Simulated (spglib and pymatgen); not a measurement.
**CaNdAlO4 in I4mm**

```cif
data_Al2Ca2Nd2O8
_chemical_formula_sum 'Ca2 Nd2 Al2 O8'
_space_group_name_H-M_alt 'I4mm'
_space_group_IT_number 107
_space_group_name_Hall 'I 4 -2'
_cell_length_a 3.70892
_cell_length_b 3.70892
_cell_length_c 12.21902
_cell_angle_alpha 90.000
_cell_angle_beta 90.000
_cell_angle_gamma 90.000
loop_
_atom_site_label
_atom_site_type_symbol
_atom_site_symmetry_multiplicity
_atom_site_Wyckoff_symbol
_atom_site_fract_x
_atom_site_fract_y
_atom_site_fract_z
_atom_site_occupancy
Ca1 Ca 2 a 0.00000 0.00000 0.64281 1
Nd1 Nd 2 a 0.00000 0.00000 0.35769 1
Al1 Al 2 a 0.00000 0.00000 0.00900 1
O1 O 2 a 0.00000 0.00000 0.83138 1
O2 O 2 a 0.00000 0.00000 0.16563 1
O3 O 4 b 0.00000 0.50000 0.49674 1
```

Task: Describe the stacking of atomic layers parallel to (101) and the surface mesh of an ideal cut.

Result: Surface mesh 3.709 Å × 6.649 Å, angle 106.2°, area 23.68 Å². The stacking repeats (up to a lateral shift) every 3.549 Å. Layers (atoms within 0.1 Å grouped), per mesh:

```
layer  height (Å)  atoms  formal charge  gap to next (Å)
-----  ----------  -----  -------------  ---------------
1            0.00     Nd             +3             0.49
2            0.49      O             -2             0.52
3            1.01     Ca             +2             0.67
4            1.68      O             -2             0.61
5            2.29   O Al             +1             0.58
6            2.87      O             -2             0.68
```

With formal charges Ca +2, Nd +3, Al +3, O -2: every repeat unit of whole layers carries a dipole, Tasker type III (polar); the ideal cut needs charge compensation.

The structure is the DFT-relaxed one (GGA, GGA+U or r2SCAN) of Materials Project entry mp-1227041. By spglib and pymatgen, symprec 0.01 Å.
